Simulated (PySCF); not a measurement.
C2H5NO, SMILES `[H]/N=C/CO` (N–C–C–O torsion 0°, C–C–O–H torsion 0°), neutral singlet in the gas phase. 

Z-matrix (Å, degrees):
```
C
N 1 1.2645
H 2 1.0172 1 113.06
H 1 1.0949 2 124.35 3 -0.01
C 1 1.4990 4 116.40 2 179.96
H 5 1.0997 1 108.28 4 57.46
H 5 1.0997 6 106.31 1 116.17
O 5 1.4009 6 110.56 7 120.03
H 8 0.9722 5 105.94 6 121.27
```
Charge 0, spin multiplicity 1.

All levels are single points at this geometry (B3LYP-D3(BJ)/def2-TZVP); Pople sets use spherical d functions. Orbital energies aren't observables, and empty levels follow the basis.

| level | HOMO (eV) | LUMO (eV) | gap (eV) | dipole (D) | vertical IE, Delta-SCF (eV) |
|---|---|---|---|---|---|
| B3LYP-D3(BJ)/def2-TZVP in PySCF | -7.58 | -0.71 | 6.87 | 3.17 | – |
| PBE-D3(BJ)/def2-TZVP in PySCF | -6.16 | -1.56 | 4.60 | 2.99 | – |
| B3LYP/3-21G in PySCF | -6.48 | -0.14 | 6.34 | 3.39 | – |
| B3LYP/6-311+G** in PySCF | -7.65 | -0.86 | 6.79 | 3.44 | – |
| PBE/6-31G* in PySCF | -5.60 | -1.16 | 4.44 | 2.99 | – |
| SVWN5/6-31G* in PySCF | -5.68 | -1.36 | 4.32 | 3.10 | – |
